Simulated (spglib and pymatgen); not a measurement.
Lu3Co11B4: one structure

```
CELL_PARAMETERS angstrom
      4.98905     0.00000     0.00000
     -2.49452     4.32064     0.00000
      0.00000     0.00000     9.78737
ATOMIC_POSITIONS crystal
  Lu 0.00000 0.00000 0.00000
  Lu 0.00000 0.00000 0.65871
  Lu 0.00000 0.00000 0.34129
  Co 0.66667 0.33333 0.00000
  Co 0.33333 0.66667 0.00000
  Co 0.50000 0.50000 0.50000
  Co 0.00000 0.50000 0.50000
  Co 0.50000 0.00000 0.50000
  Co 0.50000 0.50000 0.79845
  Co 0.50000 0.50000 0.20155
  Co 0.00000 0.50000 0.79845
  Co 0.00000 0.50000 0.20155
  Co 0.50000 0.00000 0.79845
  Co 0.50000 0.00000 0.20155
  B  0.66667 0.33333 0.65056
  B  0.33333 0.66667 0.34944
  B  0.33333 0.66667 0.65056
  B  0.66667 0.33333 0.34944
```

Task: Give it as an XYZ file.

Result: 
```xyz
18
Lattice="4.9890 0.0000 0.0000 -2.4945 4.3206 0.0000 0.0000 0.0000 9.7874" Properties=species:S:1:pos:R:3 pbc="T T T"
Lu     0.0000     0.0000     0.0000
Lu     0.0000     0.0000     6.4470
Lu     0.0000     0.0000     3.3403
Co     2.4945     1.4402     0.0000
Co     0.0000     2.8804     0.0000
Co     1.2473     2.1603     4.8937
Co    -1.2473     2.1603     4.8937
Co     2.4945     0.0000     4.8937
Co     1.2473     2.1603     7.8147
Co     1.2473     2.1603     1.9726
Co    -1.2473     2.1603     7.8147
Co    -1.2473     2.1603     1.9726
Co     2.4945     0.0000     7.8147
Co     2.4945     0.0000     1.9726
B      2.4945     1.4402     6.3673
B      0.0000     2.8804     3.4201
B      0.0000     2.8804     6.3673
B      2.4945     1.4402     3.4201
```

The structure is the DFT-relaxed one (GGA, GGA+U or r2SCAN) of Materials Project entry mp-1188111. By spglib and pymatgen, symprec 0.01 Å.
